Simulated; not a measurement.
**Whose spectrum is this?**

Method: PBE, independent particles, without spin-orbit coupling, line width 0.1 eV (Gaussian); metals get a typed carrier damping. The response is along the first axis of the cell.

E (eV), absorbance (%) and a bar:
```
     0.00       0.00 
     0.50       0.00 
     1.00       0.00 
     1.50       1.76 #
     2.00      13.85 ###########
     2.50      37.08 ##############################
     3.00      27.93 #######################
     3.50      21.82 ##################
     4.00      21.29 #################
     4.50       9.26 #######
     5.00       6.44 #####
     5.50       6.24 #####
     6.00      10.21 ########
     6.50       9.23 #######
     7.00       9.81 ########
     7.50      16.41 #############
     8.00      13.31 ###########
     8.50      11.18 #########
     9.00      10.20 ########
     9.50       9.08 #######
    10.00       7.85 ######
    10.50       8.08 #######
    11.00       8.36 #######
    11.50       8.76 #######
    12.00       7.07 ######
    12.50       6.79 #####
    13.00       5.40 ####
    13.50       4.38 ####
    14.00       4.95 ####
    14.50       5.30 ####
    15.00       4.43 ####
    15.50       3.56 ###
    16.00       4.25 ###
```

Question: Which of these systems gave the spectrum?
A. In2SeS sheet (P3m1)
B. WSeS sheet (P3m1)
C. HfSeS sheet (P3m1)
D. Bi2Se2S sheet (P3m1)

Answer: D. Bi2Se2S sheet (P3m1): least direct gap 1.41 eV, static polarisability 13.10 Å, strongest peak along the first axis at 2.50 eV. The others: HfSeS sheet (P3m1), least direct gap 1.63 eV, static polarisability 5.69 Å, strongest peak along the first axis at 2.13 eV; WSeS sheet (P3m1), least direct gap 1.70 eV, static polarisability 7.15 Å, strongest peak along the first axis at 4.02 eV; In2SeS sheet (P3m1), least direct gap 1.59 eV, static polarisability 4.66 Å, strongest peak along the first axis at 4.23 eV.

Note: cells built here by substitution need not match a known phase.

Measured cost of this study's runs, whether or not they are used above (PBE, cutoff 420 eV), on shared hosts:

| run | formula | atoms | k-mesh | dense mesh | hardware | wall time |
| --- | --- | --- | --- | --- | --- | --- |
| cell relaxation | Bi2Se2S | 5 | 8×8×1 | – | 4 threads of Intel Xeon Platinum 8375C at 2.90GHz (Ice Lake) | 28 s |
| SCF and bands | Bi2Se2S | 5 | 8×8×1 | – | 4 threads of Intel Xeon Platinum 8375C at 2.90GHz (Ice Lake) | 20 s |
| SCF and optical response | Bi2Se2S | 5 | 8×8×1 | 12×12×1 | 4 threads of Intel Xeon Platinum 8375C at 2.90GHz (Ice Lake) | 2.9 min |
| cell relaxation | HfSeS | 3 | 12×12×1 | – | 4 threads of Arm Neoverse V2 | 23 s |
| SCF and bands | HfSeS | 3 | 12×12×1 | – | 4 threads of Arm Neoverse V2 | 14 s |
| SCF and optical response | HfSeS | 3 | 12×12×1 | 30×30×1 | 4 threads of Arm Neoverse V2 | 3.4 min |
| cell relaxation | WSeS | 3 | 9×9×1 | – | 4 threads of AMD EPYC 7R13 (Zen 3) | 7.1 s |
| SCF and bands | WSeS | 3 | 9×9×1 | – | 4 threads of AMD EPYC 7R13 (Zen 3) | 5.1 s |
| SCF and optical response | WSeS | 3 | 9×9×1 | 18×18×1 | 4 threads of AMD EPYC 7R13 (Zen 3) | 42 s |
| cell relaxation | In2SeS | 4 | 8×8×1 | – | 4 threads of Intel Xeon 6975P-C (Granite Rapids) | 14 s |
| SCF and bands | In2SeS | 4 | 8×8×1 | – | 4 threads of Intel Xeon 6975P-C (Granite Rapids) | 7.2 s |
| SCF and optical response | In2SeS | 4 | 8×8×1 | 15×15×1 | 4 threads of Intel Xeon 6975P-C (Granite Rapids) | 84 s |

[Logs are printed without paths, hosts, clocks, repeated set-up lines and the standing remarks that a program may print on its own settings, such as how far it seeks lower states.]
